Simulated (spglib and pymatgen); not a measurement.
Simulated powder pattern, Co Kα, λ = 1.79026 Å (kinematic, ideal powder, no thermal factors, no anomalous dispersion; the 14 strongest lines at most, above 1 %, up to 2θ = 90°):

```csv
2θ (°),I/Imax (%)
29.00,2.0
40.55,12
50.62,87
51.39,100
67.43,17
75.02,26
87.75,7.1
```

Task: Pick the candidate that matches the pattern.
(A) Dy2Ga3Ni, P3m1 (No. 156), a = b = 4.2911 Å, c = 7.5116 Å, α = β = 90.00°, γ = 120.00°
(B) MnAlNi6, P4/mmm (No. 123), a = b = 3.5238 Å, c = 7.0935 Å, α = β = γ = 90.00°
(C) MnGaNi, P6₃/mmc (No. 194), a = b = 4.1287 Å, c = 5.1662 Å, α = β = 90.00°, γ = 120.00°
(D) Lu2Ga3Ni, Cm (No. 8), a = 10.0081 Å, b = 4.2899 Å, c = 6.8926 Å, α = γ = 90.00°, β = 132.24°

Result: C, MnGaNi, P6₃/mmc (No. 194), a = b = 4.1287 Å, c = 5.1662 Å, α = β = 90.00°, γ = 120.00°

Other candidates: Lu2Ga3Ni, DFT-relaxed, Materials Project mp-1222400; Dy2Ga3Ni, DFT-relaxed, Materials Project mp-1225386; MnAlNi6, DFT-relaxed, Materials Project mp-1221740.

Coordinates from mp-1210773 of the Materials Project (computed, not measured). (spglib and pymatgen; tolerance 0.01 Å.)
